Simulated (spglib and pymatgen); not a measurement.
Input:

```
CELL_PARAMETERS angstrom
     -2.12389     4.40919     8.01385
      2.12389    -4.40919     8.01385
      2.12389     4.40919    -8.01385
ATOMIC_POSITIONS crystal
  Ho 0.70580 0.20580 0.50000
  Ho 0.29420 0.79420 0.50000
  Ho 0.25970 0.00000 0.25970
  Ho 0.74030 0.00000 0.74030
  Ge 0.04776 0.20112 0.84664
  Ge 0.95224 0.79888 0.15336
  Ge 0.35448 0.20112 0.15336
  Ge 0.64552 0.79888 0.84664
  Ge 0.57655 0.57655 0.00000
  Ge 0.42345 0.42345 0.00000
  Ge 0.92292 0.42292 0.50000
  Ge 0.07708 0.57708 0.50000
  Ir 0.60583 0.35499 0.25084
  Ir 0.39417 0.64501 0.74916
  Ir 0.10415 0.35499 0.74916
  Ir 0.89585 0.64501 0.25084
```

Question: Find the space group, the conventional cell and the occupied Wyckoff positions.

Answer: Orthorhombic, point group mmm, Pearson symbol oI32; the primitive cell holds 16 atoms. Sites, in one of the equivalent choices of origin:

Space group Immm (No. 71); a = 4.2478 Å, b = 8.8184 Å, c = 16.0277 Å, α = 90.00°, β = 90.00°, γ = 90.00°

```tsv
atom	site	symmetry	x	y	z
Ho	4j	mm2	0.0000	0.5000	0.2058
Ho	4g	m2m	0.0000	0.2597	0.0000
Ge	8l	m..	0.0000	0.1534	0.2011
Ge	4i	mm2	0.0000	0.0000	0.4234
Ge	4j	mm2	0.5000	0.0000	0.0771
Ir	8l	m..	0.0000	0.2508	0.3550
```

Structure: Materials Project mp-17794, relaxed with DFT. By spglib and pymatgen, symprec 0.01 Å.
